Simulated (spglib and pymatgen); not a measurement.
Mn$_{7}$BiO$_{12}$ in C2/m

Space group C2/m (No. 12); a = 10.700 Å, b = 7.558 Å, c = 7.589 Å, α = γ = 90.00°, β = 134.79°

| atom | site | symmetry | x | y | z |
|---|---|---|---|---|---|
| Mn | 2d | 2/m | 0.0000 | 0.5000 | 0.5000 |
| Mn | 2c | 2/m | 0.5000 | 0.5000 | 0.5000 |
| Mn | 2b | 2/m | 0.0000 | 0.5000 | 0.0000 |
| Mn | 4e | -1 | 0.2500 | 0.2500 | 0.0000 |
| Mn | 4f | -1 | 0.2500 | 0.2500 | 0.5000 |
| Bi | 2a | 2/m | 0.0000 | 0.0000 | 0.0000 |
| O | 8j | 1 | 0.0053 | 0.1754 | 0.3143 |
| O | 4i | m | 0.3026 | 0.0000 | 0.1335 |
| O | 4i | m | 0.3145 | 0.0000 | 0.4958 |
| O | 8j | 1 | 0.1744 | 0.3080 | 0.1663 |

Problem. Expand the sites to the full conventional cell.

Solution. 40 atoms, in fractional coordinates:

```tsv
atom	x	y	z
Mn	0.0000	0.5000	0.5000
Mn	0.5000	0.0000	0.5000
Mn	0.0000	0.0000	0.5000
Mn	0.5000	0.5000	0.5000
Mn	0.0000	0.5000	0.0000
Mn	0.5000	0.0000	0.0000
Mn	0.2500	0.2500	0.0000
Mn	0.2500	0.7500	0.0000
Mn	0.7500	0.2500	0.0000
Mn	0.7500	0.7500	0.0000
Mn	0.2500	0.2500	0.5000
Mn	0.2500	0.7500	0.5000
Mn	0.7500	0.2500	0.5000
Mn	0.7500	0.7500	0.5000
Bi	0.0000	0.0000	0.0000
Bi	0.5000	0.5000	0.0000
O	0.0053	0.1754	0.3143
O	0.0053	0.8246	0.3143
O	0.4947	0.3246	0.6857
O	0.4947	0.6754	0.6857
O	0.5053	0.3246	0.3143
O	0.5053	0.6754	0.3143
O	0.9947	0.1754	0.6857
O	0.9947	0.8246	0.6857
O	0.1974	0.5000	0.8665
O	0.3026	0.0000	0.1335
O	0.6974	0.0000	0.8665
O	0.8026	0.5000	0.1335
O	0.1855	0.5000	0.5042
O	0.3145	0.0000	0.4958
O	0.6855	0.0000	0.5042
O	0.8145	0.5000	0.4958
O	0.1744	0.3080	0.1663
O	0.1744	0.6920	0.1663
O	0.3256	0.1920	0.8337
O	0.3256	0.8080	0.8337
O	0.6744	0.1920	0.1663
O	0.6744	0.8080	0.1663
O	0.8256	0.3080	0.8337
O	0.8256	0.6920	0.8337
```

Coordinates from mp-1189861 of the Materials Project (computed, not measured). (spglib and pymatgen; tolerance 0.01 Å.)
